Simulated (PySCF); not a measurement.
B3LYP has the VWN-RPA correlation part, as in Gaussian. Excitations are Tamm–Dancoff values on a coarser integration grid. The basis has no diffuse functions, so Rydberg states are missing or too high.

Cartesian coordinates (Å):
```xyz
9

C     -1.4639    -0.2065     0.0295
O     -0.0987    -0.6152    -0.1801
C      0.8273     0.1528     0.4091
O      0.6100     1.1238     1.0770
S      2.4350    -0.5230     0.0250
H     -1.6217     0.7967    -0.3632
H     -2.0657    -0.9307    -0.5110
H     -1.7031    -0.2214     1.0916
H      3.0809     0.4236     0.7233
```
Charge 0, spin multiplicity 1.

Give the HOMO–LUMO gap, dipole moment, T1 excitation (TDA), total energy and LUMO at the level B3LYP-D3(BJ)/def2-TZVP (PySCF).


```json
{
 "HOMO–LUMO gap": "7.46 eV",
 "dipole_moment": "0.256 e·Å",
 "T1 excitation (TDA)": "5.44 eV",
 "total_energy": "-627.4050 Ha",
 "LUMO": "-0.17 eV"
}
```
